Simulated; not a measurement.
## AlP in Fm-3m

Space group Fm-3m (No. 225); a = b = c = 5.069 Å, α = β = γ = 90.00°

| atom | site | symmetry | x | y | z |
|---|---|---|---|---|---|
| Al | 4a | m-3m | 0.0000 | 0.0000 | 0.0000 |
| P | 4b | m-3m | 0.5000 | 0.5000 | 0.5000 |

The cell is strained by +2 % along [111]; perpendicular directions and fractional coordinates are kept.

Problem. What space group results, and how do the sites split?

Solution. Trigonal, point group -3m (order 12, from 48), Pearson symbol hR2. (No energy is implied.) Sites in one of the equivalent settings:

Space group R-3m, hexagonal axes (No. 166); a = b = 3.584 Å, c = 8.955 Å, α = β = 90.00°, γ = 120.00°

```csv
atom,site,symmetry,x,y,z
Al,3a,-3m,0.0000,0.0000,0.0000
P,3b,-3m,0.0000,0.0000,0.5000
```

Cell and atoms are relaxed ones (PBE, not spin-polarised, no dispersion term). This is a model phase: the elements were set into a structure type, and it need not exist. Analysis: spglib and pymatgen, 0.01 Å.
